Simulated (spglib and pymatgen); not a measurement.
```cif
data_Ca4Ni4O48P16
_chemical_formula_sum 'Ca4 Ni4 P16 O48'
_space_group_name_H-M_alt 'C2/c'
_space_group_IT_number 15
_space_group_name_Hall '-C 2yc'
_cell_length_a 12.07930
_cell_length_b 8.70100
_cell_length_c 9.73373
_cell_angle_alpha 90.000
_cell_angle_beta 118.153
_cell_angle_gamma 90.000
loop_
_atom_site_label
_atom_site_type_symbol
_atom_site_symmetry_multiplicity
_atom_site_Wyckoff_symbol
_atom_site_fract_x
_atom_site_fract_y
_atom_site_fract_z
_atom_site_occupancy
Ca1 Ca 4 e 0.00000 0.05220 0.25000 1
Ni1 Ni 4 d 0.25000 0.25000 0.50000 1
P1 P 8 f 0.19200 0.49900 0.19980 1
P2 P 8 f 0.49580 0.21890 0.02880 1
O1 O 8 f 0.41670 0.11630 0.32260 1
O2 O 8 f 0.12570 0.38600 0.05500 1
O3 O 8 f 0.26390 0.08240 0.65150 1
O4 O 8 f 0.21220 0.08680 0.32630 1
O5 O 8 f 0.05820 0.26630 0.42710 1
O6 O 8 f 0.45940 0.36020 0.07910 1
```

Q: How many optical modes are there at Γ, of which symmetry, and which show in IR and Raman spectra?

A: Point group 2/m, 36 atoms in the primitive cell, 108 modes. Γ = 25Ag + 26Bg + 28Au + 29Bu. Acoustic: Au + 2Bu. IR active: 27Au + 27Bu. Raman active: 25Ag + 26Bg. Silent: none. (Labels as in phonopy's character tables, standard setting.)

Coordinates from mp-1045813 of the Materials Project (computed, not measured). (spglib and pymatgen; tolerance 0.01 Å.)
